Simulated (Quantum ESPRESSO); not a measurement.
## Electric field gradients in Tl$_{2}$TeCl$_{6}$

```yaml
crystal:
  lattice:
    - [0.00000, 5.06673, 5.06673]
    - [5.06673, 0.00000, 5.06673]
    - [5.06673, 5.06673, 0.00000]
  atoms:
    - { symbol: Tl, position: [0.25000, 0.25000, 0.25000] }
    - { symbol: Tl, position: [0.75000, 0.75000, 0.75000] }
    - { symbol: Te, position: [0.00000, 0.00000, 0.00000] }
    - { symbol: Cl, position: [0.74910, 0.25090, 0.74910] }
    - { symbol: Cl, position: [0.25090, 0.74910, 0.25090] }
    - { symbol: Cl, position: [0.74910, 0.25090, 0.25090] }
    - { symbol: Cl, position: [0.25090, 0.74910, 0.74910] }
    - { symbol: Cl, position: [0.74910, 0.74910, 0.25090] }
    - { symbol: Cl, position: [0.25090, 0.25090, 0.74910] }
```
Geometry: a computed entry of the Materials Project; it was not checked against measured cells. It is Tl2TeCl6 in Fm-3m; whether this form has been observed was not checked. Stability against distortions was not tested. Forces on the atoms reach 0.17 eV/Å at this level.

Principal values are ordered |Vxx| ≤ |Vyy| ≤ |Vzz|, η = (Vxx − Vyy)/Vzz, and C_Q = eQVzz/h is given by its size. Cores are frozen. Against all-electron runs on small test molecules, this scheme's |Vzz| missed by −3 to −9 % on Cl. The structure is static (0 K, no zero-point motion).

Quadrupole moments taken as inputs (sizes, barn, from the tables of PySCF and pymatgen): ³⁵Cl 0.0817.

### Question
What do the calculations give at each independent site (field gradients by a PBE PAW density (pw.x of a modified build of Quantum ESPRESSO, JTH datasets) with the all-electron reconstruction of Petrilli and co-workers, 25 Ha, k-mesh 4×4×4 through Γ)?

### Answer
```
site                         site symmetry  Vzz (a.u.)   η_Q  ∣C_Q∣ (MHz)
---------------------------  -------------  ----------  ----  -----------
Tl (atoms 1, 2)                       -43m           0     –            –
Te (atom 3)                           m-3m           0     –            –
Cl (atoms 4, 5, 6, 7, 8, 9)            4mm       1.510  0.00  29.0 (³⁵Cl)
```
